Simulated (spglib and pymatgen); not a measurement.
A powder of Ca2H6Os is cubic.

Simulated powder pattern, Cu Kα, λ = 1.54184 Å (kinematic, ideal powder, no thermal factors, no anomalous dispersion; the 18 strongest lines at most, above 1 %, up to 2θ = 90°):

```tsv
2θ (°)	I/Imax (%)
21.29	100
24.63	16
35.11	88
41.42	55
43.36	4.4
50.50	17
55.40	24
56.96	8.1
62.99	32
67.30	18
74.20	10
78.23	18
79.55	4.3
84.82	14
88.73	6.9
```

**Question.** Assign Miller indices and find the cell.

**Answer.** With 1/d² = (h² + k² + l²)/a², the values of sin²θ stand in the ratios 3 : 4 : 8 : 11 : 12 : 16 : 19 : 20 : 24 : 27 : 32 : 35 : 36 : 40 : 43. Centring F, a = 7.230 Å, b = 7.230 Å, c = 7.230 Å, α = 90.00°, β = 90.00°, γ = 90.00°. Lines: 21.29° (111), 24.63° (200), 35.11° (220), 41.42° (311), 43.36° (222), 50.50° (400), 55.40° (331), 56.96° (420), 62.99° (422), 67.30° (511)+(333), 74.20° (440), 78.23° (531), 79.55° (442)+(600), 84.82° (620), 88.73° (533). The structure behind the pattern has space group Fm-3m (No. 225); the lines alone need not fix it.

The structure is the DFT-relaxed one (GGA, GGA+U or r2SCAN) of Materials Project entry mp-1207196. Analysis: spglib and pymatgen, 0.01 Å.
